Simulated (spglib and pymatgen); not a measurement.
Simulated powder pattern, Co Kα, λ = 1.79026 Å (kinematic, ideal powder, no thermal factors, no anomalous dispersion; the 14 strongest lines at most, above 1 %, up to 2θ = 90°):

```tsv
2θ (°)	I/Imax (%)
27.37	11
31.45	16
31.64	100
42.16	24
42.71	13
45.44	9.2
47.65	11
48.37	33
56.11	42
58.84	31
58.96	34
79.64	18
85.59	18
86.00	8.9
```

Q: Which structure gives this pattern?
(A) Dy2Si5Rh3, C2/c (No. 15), a = 11.0584 Å, b = 11.7602 Å, c = 5.6530 Å, α = γ = 90.00°, β = 118.11°
(B) Sc2Co3Si5, C2/c (No. 15), a = 10.4740 Å, b = 11.2210 Å, c = 5.3472 Å, α = γ = 90.00°, β = 118.03°
(C) Ce2Si5Rh3, Ibam (No. 72), a = 9.9595 Å, b = 11.6499 Å, c = 5.8607 Å, α = β = γ = 90.00°
(D) ScSi7Rh3, R-3c, hexagonal axes (No. 167), a = b = 7.5682 Å, c = 19.8195 Å, α = β = 90.00°, γ = 120.00°

A: D, ScSi7Rh3, R-3c, hexagonal axes (No. 167), a = b = 7.5682 Å, c = 19.8195 Å, α = β = 90.00°, γ = 120.00°

Other candidates: Sc2Co3Si5, DFT-relaxed, Materials Project mp-1189235; Dy2Si5Rh3, DFT-relaxed, Materials Project mp-1188825; Ce2Si5Rh3, DFT-relaxed, Materials Project mp-1188214.

Structure: Materials Project mp-13619, relaxed with DFT. By spglib and pymatgen, symprec 0.01 Å.
